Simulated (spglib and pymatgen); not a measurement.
K₂Os(Cl₂O)₂: a form to analyse

```yaml
crystal:
  lattice:
    - [-3.61314, 3.61314, 4.39413]
    - [3.61314, -3.61314, 4.39413]
    - [3.61314, 3.61314, -4.39413]
  atoms:
    - { symbol: K, position: [0.75000, 0.25000, 0.50000] }
    - { symbol: K, position: [0.25000, 0.75000, 0.50000] }
    - { symbol: Os, position: [0.00000, 0.00000, 0.00000] }
    - { symbol: Cl, position: [0.76351, 0.76351, 0.52702] }
    - { symbol: Cl, position: [0.23649, 0.23649, 0.47298] }
    - { symbol: Cl, position: [0.76351, 0.23649, 0.00000] }
    - { symbol: Cl, position: [0.23649, 0.76351, 0.00000] }
    - { symbol: O, position: [0.80015, 0.80015, 0.00000] }
    - { symbol: O, position: [0.19985, 0.19985, 0.00000] }
```

Task: Compute the reciprocal basis b1, b2, b3 (a_i·b_j = 2π δ_ij).

Result: rows in 1/Å:
```
0.0000  0.8695  0.7150
0.8695  0.0000  0.7150
0.8695  0.8695  0.0000
```

Zone volume 1.081 Å⁻³.

Task: Reduce the Γ-centred 7×7×7 Monkhorst–Pack mesh by symmetry and time reversal: how many points are left?

Result: 40 of 343.

Coordinates from mp-23097 of the Materials Project (computed, not measured). (spglib and pymatgen; tolerance 0.01 Å.)
